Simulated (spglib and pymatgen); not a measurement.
# TbCoSi in Pnma

Space group Pnma (No. 62); a = 6.976 Å, b = 4.172 Å, c = 6.584 Å, α = β = γ = 90.00°

| atom | site | symmetry | x | y | z |
|---|---|---|---|---|---|
| Tb | 4c | .m. | 0.0233 | 0.2500 | 0.8213 |
| Co | 4c | .m. | 0.3648 | 0.2500 | 0.0675 |
| Si | 4c | .m. | 0.1907 | 0.2500 | 0.3865 |

**Question.** Expand the sites to the full conventional cell.

**Answer.** 12 atoms, in fractional coordinates:

| atom | x | y | z |
|---|---|---|---|
| Tb | 0.0233 | 0.2500 | 0.8213 |
| Tb | 0.4767 | 0.7500 | 0.3213 |
| Tb | 0.5233 | 0.2500 | 0.6787 |
| Tb | 0.9767 | 0.7500 | 0.1787 |
| Co | 0.1352 | 0.7500 | 0.5675 |
| Co | 0.3648 | 0.2500 | 0.0675 |
| Co | 0.6352 | 0.7500 | 0.9325 |
| Co | 0.8648 | 0.2500 | 0.4325 |
| Si | 0.1907 | 0.2500 | 0.3865 |
| Si | 0.3093 | 0.7500 | 0.8865 |
| Si | 0.6907 | 0.2500 | 0.1135 |
| Si | 0.8093 | 0.7500 | 0.6135 |

Structure: Materials Project mp-22206, relaxed with DFT. By spglib and pymatgen, symprec 0.01 Å.
